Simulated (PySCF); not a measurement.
Gas-phase reaction: SiF₃ + 3 Cl → SiCl₃F + 2 F

Energies from PySCF, thermal terms from the rigid-rotor harmonic-oscillator model, ideal gas at 1 bar. † marks an energy on the PBE0/def2-TZVP geometry and frequencies; other levels use their own. MP2 and CCSD(T) freeze the core. 6-31G* has spherical d functions here. Open shells (unrestricted): SiF₃ (multiplicity 2), Cl (multiplicity 2, electronic degeneracy 6), F (multiplicity 2, electronic degeneracy 6); the rest are closed-shell singlets. Spin-orbit splitting is ignored; it lowers the true energy and changes the entropy of Cl, F. B3LYP is the form with VWN-RPA correlation. MP2 isn't extrapolated to the basis-set limit; its ΔH°(298 K) is -90.7 kJ in def2-SVP and -97.2 kJ in def2-TZVPP. CCSD(T) isn't extrapolated to the basis-set limit; its ΔH°(298 K) is -106.5 kJ in def2-SVP and -99.8 kJ in def2-TZVPP. The harmonic model lacks anharmonicity and excited electronic states, which grow with temperature; levels with a mode under 35 cm⁻¹ are left out.

```tsv
level	ΔE electronic, kJ	ΔH°(298 K), kJ	ΔS°(298 K), J/K	ΔG°(800 K), kJ
B3LYP/6-31G*	-55	-56	-135	50
B3LYP/def2-TZVP†	-69	-70	-135	36
CCSD(T)/def2-TZVPP†	-99	-100	-135	7
M06-2X/def2-TZVP†	-106	-107	-135	0
MP2/def2-SVP†	-90	-91	-135	16
MP2/def2-TZVPP†	-96	-97	-135	9
PBE/def2-TZVP†	-97	-98	-135	8
PBE0/def2-QZVP†	-120	-121	-135	-15
r2SCAN/def2-TZVP†	-117	-118	-135	-12
```
ΔH° is lowest at PBE0/def2-QZVP† and highest at B3LYP/6-31G*. No reference value is set beside these.
